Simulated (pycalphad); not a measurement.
CALPHAD calculation (pycalphad, COST 507 light-alloy database (1999)), 1 atm. The database dates from 1999; later assessments differ in places, in temperatures and in the compounds included. Amounts are mole fractions of atoms. Diffusion is slow at the low end, where real alloys seldom reach equilibrium.

Problem. Give the equilibrium state of Cu-8.97Y (at.%) at 575 K.

Solution. CU6Y, fraction 0.627, with 14.3 Y at.%; fcc, fraction 0.373, with <0.01 Y at.%.

Database names, with the compositions (at.%) that they take in these runs: CU6Y: Cu 85-87 Y 13-15.
